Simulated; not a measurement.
**Identify the compound from its spectrum**

Method: PBE, independent particles, without spin-orbit coupling, line width 0.1 eV (Gaussian); metals get a typed carrier damping. The response is along the first axis of the cell.

(E (eV), absorbance (%)): (0.00, 0.00), (0.25, 0.00), (0.50, 0.00), (0.75, 0.00), (1.00, 0.00), (1.25, 0.00), (1.50, 0.00), (1.75, 0.00), (2.00, 0.00), (2.25, 0.00), (2.50, 0.00), (2.75, 0.00), (3.00, 0.11), (3.25, 5.50), (3.50, 6.33), (3.75, 7.56), (4.00, 12.52), (4.25, 4.68), (4.50, 9.41), (4.75, 30.88), (5.00, 28.01), (5.25, 27.55), (5.50, 21.05), (5.75, 18.08), (6.00, 16.52), (6.25, 15.64), (6.50, 14.33), (6.75, 16.12), (7.00, 20.05), (7.25, 19.56), (7.50, 17.86), (7.75, 14.41), (8.00, 12.04), (8.25, 9.79), (8.50, 9.63), (8.75, 9.63), (9.00, 9.57), (9.25, 7.93), (9.50, 7.30), (9.75, 5.67), (10.00, 7.27)

Problem. All candidates were run at this level. Which one is shown?
A. CaH2S2 sheet (C2/m)
B. TiSO sheet (P3m1)
C. GaS sheet (P-6m2)

Solution. C. GaS sheet (P-6m2): least direct gap 2.47 eV, static polarisability 4.00 Å, strongest peak along the first axis at 4.81 eV. The others: CaH2S2 sheet (C2/m), least direct gap 3.83 eV, static polarisability 1.29 Å, strongest peak along the first axis at 7.01 eV; TiSO sheet (P3m1), least direct gap 0.59 eV, static polarisability 9.02 Å, strongest peak along the first axis at 5.03 eV.

Cells made by substitution are models, which may or may not match a known phase.

Wall times in the study that this comes from, which may hold more runs than are used here (PBE, cutoff 420 eV), on shared hosts:

| run | formula | atoms | k-mesh | dense mesh | hardware | wall time |
| --- | --- | --- | --- | --- | --- | --- |
| cell relaxation | GaS | 4 | 15×15×1 | – | 4 threads of Arm Neoverse V2 | 25 s |
| SCF and bands | GaS | 4 | 14×14×1 | – | 4 threads of Arm Neoverse V2 | 6.5 s |
| SCF and optical response | GaS | 4 | 14×14×1 | 27×27×1 | 4 threads of Arm Neoverse V2 | 44 s |
| cell relaxation | CaH2S2 | 5 | 7×7×1 | – | 4 threads of Intel Xeon Platinum 8375C at 2.90GHz (Ice Lake) | 23 s |
| SCF and bands | CaH2S2 | 5 | 7×7×1 | – | 4 threads of Intel Xeon Platinum 8375C at 2.90GHz (Ice Lake) | 5.9 s |
| SCF and optical response | CaH2S2 | 5 | 7×7×1 | 10×10×1 | 4 threads of Intel Xeon Platinum 8375C at 2.90GHz (Ice Lake) | 29 s |
| cell relaxation | TiSO | 3 | 10×10×1 | – | 4 threads of AMD EPYC 9R45 (Zen 5) | 5.8 s |
| SCF and bands | TiSO | 3 | 10×10×1 | – | 4 threads of AMD EPYC 9R45 (Zen 5) | 2.8 s |
| SCF and optical response | TiSO | 3 | 10×10×1 | 18×18×1 | 4 threads of AMD EPYC 9R45 (Zen 5) | 9.5 s |
